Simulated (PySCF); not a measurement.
CH6O2Si. Atoms are numbered in the order given.

```xyz
10

Si     0.4338    -0.4810    -0.3795
O      1.9447    -0.1897     0.2320
O     -0.6074     0.6742     0.2069
C     -2.0101     0.5824     0.2633
H     -0.1081    -1.8151     0.0285
H      0.5906    -0.4107    -1.8539
H      2.0209    -0.1139     1.1907
H     -2.4726     0.7740    -0.7228
H     -2.3514    -0.4113     0.6122
H     -2.3901     1.3398     0.9673
```

Geometry optimised at B3LYP-D3(BJ)/def2-SVP. The values are those of a single conformer.

Level of theory: PBE0/def2-TZVP run with PySCF.

Atomic charges (e):

```json
[
 {"atom": "Si1", "Mulliken": "0.51", "IAO": "1.22"},
 {"atom": "O2", "Mulliken": "-0.53", "IAO": "-0.80"},
 {"atom": "O3", "Mulliken": "-0.35", "IAO": "-0.66"},
 {"atom": "C4", "Mulliken": "-0.21", "IAO": "-0.20"},
 {"atom": "H5", "Mulliken": "-0.07", "IAO": "-0.19"},
 {"atom": "H6", "Mulliken": "-0.04", "IAO": "-0.17"},
 {"atom": "H7", "Mulliken": "0.33", "IAO": "0.37"},
 {"atom": "H8", "Mulliken": "0.12", "IAO": "0.13"},
 {"atom": "H9", "Mulliken": "0.12", "IAO": "0.13"},
 {"atom": "H10", "Mulliken": "0.13", "IAO": "0.15"}
]
```

Computed Mayer and Wiberg (Löwdin basis) orders of the bonds:
```csv
bond,Mayer,Wiberg
Si1–O2,1.22,1.71
Si1–O3,1.15,1.56
O3–C4,0.96,1.54
Si1–H5,0.92,0.93
Si1–H6,0.94,0.94
O2–H7,0.87,1.02
C4–H8,0.97,0.94
C4–H9,0.97,0.94
C4–H10,0.97,0.94
```
